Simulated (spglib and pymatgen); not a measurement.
**SrCaSmBiO6: one structure**

Given:

```yaml
crystal:
  lattice:
    - [5.90884, 0.00000, 0.00000]
    - [0.00797, 6.09579, 0.00000]
    - [0.04372, 0.00451, 8.50350]
  atoms:
    - { symbol: Sr, position: [0.51150, 0.55180, 0.25010] }
    - { symbol: Sr, position: [0.48850, 0.44820, 0.74990] }
    - { symbol: Ca, position: [0.98570, 0.04860, 0.24790] }
    - { symbol: Ca, position: [0.01430, 0.95140, 0.75210] }
    - { symbol: Sm, position: [0.50000, 0.00000, 0.00000] }
    - { symbol: Sm, position: [0.00000, 0.50000, 0.50000] }
    - { symbol: Bi, position: [0.00000, 0.50000, 0.00000] }
    - { symbol: Bi, position: [0.50000, 0.00000, 0.50000] }
    - { symbol: O, position: [0.18070, 0.20480, 0.93430] }
    - { symbol: O, position: [0.81930, 0.79520, 0.06570] }
    - { symbol: O, position: [0.31540, 0.70850, 0.55700] }
    - { symbol: O, position: [0.68460, 0.29150, 0.44300] }
    - { symbol: O, position: [0.29310, 0.69140, 0.94800] }
    - { symbol: O, position: [0.70690, 0.30860, 0.05200] }
    - { symbol: O, position: [0.20650, 0.18760, 0.56640] }
    - { symbol: O, position: [0.79350, 0.81240, 0.43360] }
    - { symbol: O, position: [0.37520, 0.96250, 0.26170] }
    - { symbol: O, position: [0.62480, 0.03750, 0.73830] }
    - { symbol: O, position: [0.10280, 0.43780, 0.23880] }
    - { symbol: O, position: [0.89720, 0.56220, 0.76120] }
```

**Question.** Reduce this cell to its standard setting and name the space group.

**Answer.** Triclinic, point group -1, Pearson symbol aP20; the primitive cell holds 20 atoms. Sites, in one of the equivalent choices of origin:

Space group P-1 (No. 2); a = 5.909 Å, b = 6.096 Å, c = 8.504 Å, α = 89.97°, β = 89.71°, γ = 89.93°

```json
[
 {"atom": "Sr", "site": "2i", "symmetry": "1", "x": "0.5115", "y": "0.5518", "z": "0.2501"},
 {"atom": "Ca", "site": "2i", "symmetry": "1", "x": "0.9857", "y": "0.0486", "z": "0.2479"},
 {"atom": "Sm", "site": "1d", "symmetry": "-1", "x": "0.5000", "y": "0.0000", "z": "0.0000"},
 {"atom": "Sm", "site": "1g", "symmetry": "-1", "x": "0.0000", "y": "0.5000", "z": "0.5000"},
 {"atom": "Bi", "site": "1c", "symmetry": "-1", "x": "0.0000", "y": "0.5000", "z": "0.0000"},
 {"atom": "Bi", "site": "1f", "symmetry": "-1", "x": "0.5000", "y": "0.0000", "z": "0.5000"},
 {"atom": "O", "site": "2i", "symmetry": "1", "x": "0.1807", "y": "0.2048", "z": "0.9343"},
 {"atom": "O", "site": "2i", "symmetry": "1", "x": "0.6846", "y": "0.2915", "z": "0.4430"},
 {"atom": "O", "site": "2i", "symmetry": "1", "x": "0.7069", "y": "0.3086", "z": "0.0520"},
 {"atom": "O", "site": "2i", "symmetry": "1", "x": "0.2065", "y": "0.1876", "z": "0.5664"},
 {"atom": "O", "site": "2i", "symmetry": "1", "x": "0.6248", "y": "0.0375", "z": "0.7383"},
 {"atom": "O", "site": "2i", "symmetry": "1", "x": "0.1028", "y": "0.4378", "z": "0.2388"}
]
```

Coordinates from mp-1523104 of the Materials Project (computed, not measured). By spglib and pymatgen, symprec 0.01 Å.
